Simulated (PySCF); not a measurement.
Gas-phase reaction: C3H4 (allene) + C3H8 → 2 C3H6 (propylene)

Computed with PySCF (xtb for GFN2) and rigid-rotor harmonic-oscillator thermochemistry at 1 bar. Table values come from the NASA 1993 polynomials. † marks an energy on the PBE0/def2-TZVP geometry and frequencies; other levels use their own. MP2 freezes the core. All species are closed-shell singlets. MP2 isn't extrapolated to the basis-set limit.

Levels: a) PBE/def2-TZVP†; b) MP2/def2-SVP†; c) GFN2-xTB.

**Question.** Order the levels by the distance of their ΔH°(298 K) from the table for this reaction, closest first.

**Answer.** b (+3 kJ), a (+14 kJ), c (+24 kJ)

The table gives -47 kJ. The order holds for this reaction alone, and for the 1993 entries, some of which have been revised since.
